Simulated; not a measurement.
Worked example: self-consistent single point of GeTe (R3m, 2 atoms in the cell) in the unnamed code.

Computed with PBE, PAW files (plane waves; the unnamed code).

```
GeTe
1.0
    2.10078     1.21288     3.69006
   -2.10078     1.21288     3.69006
    0.00000    -2.42577     3.69006
Ge Te
1 1
Direct
  0.99675   0.99675   0.99675
  0.52878   0.52878   0.52878
```

Reference input (self-consistent single point, DFT, PBE, plane waves, PAW files): basis.ecutwfc = 30.9 Ry; kpoints.mp_grid.grid = 7 7 7; hamiltonian.xc = pbe; hamiltonian.pseudopotentials = {kind: paw} (the program's default PAW files); scf.occupations.method = fixed. This run's input differs from it in these lines:

Input for the unnamed code:
```diff
@@ -11,3 +11,3 @@
 kpoints:
-  mp_grid: { grid: [7, 7, 7] }
+  mp_grid: { grid: [12, 12, 12] }
 hamiltonian:
```

Log, with long lists cut:

```
SCF iter   1: F=—  HF=-11275.217792 eV  |F-HF|=—  |Δ(HF+E_count)|=         —  Δρ=1.43e-2  dr2=8.17e-2  ethr=3.10e-3  ⟨swp⟩=5.0  Hψ=15448  notcnv=0  defer=349
all-band conjugate gradients solve this SCF's bands
preconditioner: auto → none
SCF iter   2: F=—  HF=-11275.221987 eV  |F-HF|=—  |Δ(HF+E_count)|=   4.19e-3  Δρ=7.06e-3  dr2=1.91e-2  ethr=2.72e-4  ⟨swp⟩=2.0  Hψ=5489  notcnv=0  defer=370
SCF iter   3: F=—  HF=-11275.226892 eV  |F-HF|=—  |Δ(HF+E_count)|=   4.90e-3  Δρ=1.76e-3  dr2=3.79e-3  ethr=6.36e-5  ⟨swp⟩=2.2  Hψ=4904  notcnv=0  defer=370
SCF iter   4: F=—  HF=-11275.225675 eV  |F-HF|=—  |Δ(HF+E_count)|=   1.22e-3  Δρ=4.25e-4  dr2=1.01e-4  ethr=1.26e-5  ⟨swp⟩=3.0  Hψ=6213  notcnv=0  defer=375
SCF iter   5: F=—  HF=-11275.225664 eV  |F-HF|=—  |Δ(HF+E_count)|=   1.07e-5  Δρ=1.31e-4  dr2=4.06e-6  ethr=3.38e-7  ⟨swp⟩=2.0  Hψ=5484  notcnv=0  defer=373
SCF iter   6: F=—  HF=-11275.225666 eV  |F-HF|=—  |Δ(HF+E_count)|=   2.00e-6  Δρ=2.11e-5  dr2=1.95e-7  ethr=1.35e-8  ⟨swp⟩=2.0  Hψ=6409  notcnv=0  defer=272
SCF iter   7: F=-11275.225666 eV  HF=-11275.225666 eV  |F-HF|=1.30e-8  |Δ(HF+E_count)|=   1.19e-7  Δρ=6.29e-6  dr2=1.41e-8  ethr=3.33e-10  ⟨swp⟩=9.5  Hψ=21681  notcnv=0
SCF 1 converged in 7 iterations: F = -11275.225666 eV  dr2 = 1.41e-8
Free energy (F): -11275.225666 eV
Internal energy: -11275.225666 eV  (E = F + TS)
E sigma→0 (E₀):  -11275.225666 eV
Fermi energy:    8.586247 eV
--- Forces (eV/Å), atoms counted from 1 ---
  atom   1  Ge     0.00000000     0.00000000    -0.02645740
  atom   2  Te     0.00000000    -0.00000000     0.02644374
--- Stress (GPa, compression-positive) ---
        0.337967      -0.000000       0.000000
        0.000000       0.337967       0.000000
       -0.000000       0.000000      -0.382369
  P = ⅓ Tr σ = 0.0979 GPa (0.979 kbar)
  The stress holds the Pulay correction. Without it, at fixed plane waves, as pw.x and ABINIT print it: P = 0.0745 GPa
```

The run converged in 7 iterations. Against the reference run the free energy rises by 3.9 meV/atom, the pressure hardly changes (0.04 to 0.10 GPa), the largest force goes from 0.050 to 0.026 eV/Å and the gap on the mesh goes from 0.721 to 0.607 eV.

The starting cell comes from a database of computed structures (which also holds hypothetical and non-ambient phases and stackings), without a prior relaxation at this level. Its lattice was rescaled by up to half a per cent. One atom was moved a little off its site on purpose. Spin-orbit coupling is off. The unnamed code's pressure includes its estimate of the finite-basis (Pulay) stress. Another mesh or the band path of this cell gives a smaller gap, so this value is not converged in the mesh.
